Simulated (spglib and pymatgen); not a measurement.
# Ca(SiAu)2: a form to analyse

An unreduced description of a crystal follows.

```
Ca(SiAu)2
1.0
    2.16665    -2.16665    -5.02511
   -2.16665    -2.16665    15.07533
   -6.49995     2.16665     5.02511
Au Ca Si
4 2 4
Cartesian
 -4.06854  -0.03995   3.08502
 -1.90189  -2.20660   8.11013
 -4.06854  -0.03995   8.11013
 -1.90189  -2.20660  13.13524
 -4.06854  -2.20660  10.62268
  0.26476  -2.20660   0.57246
 -4.06854  -2.20660  14.49202
 -6.23519  -0.03995  11.77846
 -6.23519  -0.03995   9.46691
 -1.90189  -0.03995   1.72824
```

### Question
Reduce this cell to its standard setting and name the space group.

### Answer
Tetragonal, point group 4/mmm, Pearson symbol tI10; the primitive cell holds 5 atoms. Sites, in one of the equivalent choices of origin:

Space group I4/mmm (No. 139); a = 4.333 Å, b = 4.333 Å, c = 10.050 Å, α = 90.00°, β = 90.00°, γ = 90.00°

```
atom  site  symmetry       x       y       z
----  ----  --------  ------  ------  ------
Ca      2a     4/mmm  0.0000  0.0000  0.0000
Si      4e       4mm  0.0000  0.0000  0.3850
Au      4d      -4m2  0.0000  0.5000  0.2500
```

The structure is the DFT-relaxed one (GGA, GGA+U or r2SCAN) of Materials Project entry mp-7364. Worked out with spglib and pymatgen to 0.01 Å.
